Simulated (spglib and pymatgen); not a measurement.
La3Si2ClO8: monoclinic, a = 14.6561 Å, b = 6.5661 Å, c = 8.9067 Å, α = 90.00°, β = 98.15°, γ = 90.00°.

Problem. Compute d for (211) and (132) and their interplanar angle.

Solution. d(211) = 4.100 Å, d(132) = 1.927 Å, angle between normals 29.3°; both lie in the zone [-1 -3 5].

Problem. Give the spacings of the planes (-2 3 0) and (2 1 -1) and the angle between them.

Solution. d(-2 3 0) = 2.095 Å, d(2 1 -1) = 4.444 Å, angle between normals 60.5°; both lie in the zone [-3 -2 -8].

Problem. Give the spacings of the planes (023) and (1 1 -1) and the angle between them.

Solution. d(023) = 2.190 Å, d(1 1 -1) = 5.090 Å, angle between normals 82.9°; both lie in the zone [-5 3 -2].

Coordinates from mp-558985 of the Materials Project (computed, not measured). Analysis: spglib and pymatgen, 0.01 Å.
